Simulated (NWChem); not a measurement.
```
          SMILES   formula       geometry optimised at
-  -------------  --------  --------------------------
A  N1C[SiH2]OC=1  C2H5NOSi  B3LYP/6-31G* (spherical d)
B       C=C1CNC1     C4H7N  B3LYP/6-31G* (spherical d)
C         CCCC#N     C4H7N  B3LYP/6-31G* (spherical d)
D    C(/C)=N\C=C     C4H7N  B3LYP/6-31G* (spherical d)
```

**Question.** Rank by solvation free energy in water, lowest first, as NWChem gives it at B3LYP/6-31G* with SMD on gas-phase geometries. Flexible species stand in one conformer each, which need not be the lowest.

**Answer.** B (-5.1 kcal/mol), A (-4.0 kcal/mol), C (-2.7 kcal/mol), D (-2.0 kcal/mol)
